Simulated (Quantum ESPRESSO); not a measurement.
Ba4S3O, space group Pm-3m (No. 221):

```
CELL_PARAMETERS angstrom
      6.30258     0.00000     0.00000
      0.00000     6.30258     0.00000
      0.00000     0.00000     6.30258
ATOMIC_POSITIONS crystal
  Ba 0.00000 0.00000 0.00000
  O  0.50000 0.00000 0.00000
  Ba 0.00000 0.50000 0.50000
  S  0.50000 0.50000 0.50000
  Ba 0.50000 0.00000 0.50000
  S  0.00000 0.00000 0.50000
  Ba 0.50000 0.50000 0.00000
  S  0.00000 0.50000 0.00000
```
The cell was made here from a computed Materials Project entry: one of 4 S replaced by O, cell and atoms relaxed (PBE without dispersion, pw.x of a modified build of Quantum ESPRESSO, symmetry kept). The parent is BaS in Fm-3m; whether this form has been observed was not checked. The swapped cell is a model, not a known phase. Stability against distortions was not tested.

```json
[
 {"site": "Ba1", "Wyckoff letter": "c", "site symmetry": "4/mmm"},
 {"site": "O", "Wyckoff letter": "b", "site symmetry": "m-3m"},
 {"site": "Ba2", "Wyckoff letter": "a", "site symmetry": "m-3m"},
 {"site": "S", "Wyckoff letter": "d", "site symmetry": "4/mmm"}
]
```

Cores are frozen. Ba had no test against all-electron runs. Spin–orbit coupling is left out, a limit on Ba.

### Question
Where does symmetry force the field gradient to vanish or to be axial, and what does PBE PAW (JTH datasets; density from pw.x of Quantum ESPRESSO, gradients reconstructed from it by a script) give?

### Answer
| site | by symmetry | Vzz (a.u.) | η_Q |
|---|---|---|---|
| Ba1 | axial, η = 0 (an axis of order 3 or more) | 0.631 | 0.00 |
| O | vanishes (cubic site) | 0 | – |
| Ba2 | vanishes (cubic site) | 0 | – |
| S | axial, η = 0 (an axis of order 3 or more) | under 0.02 | – |
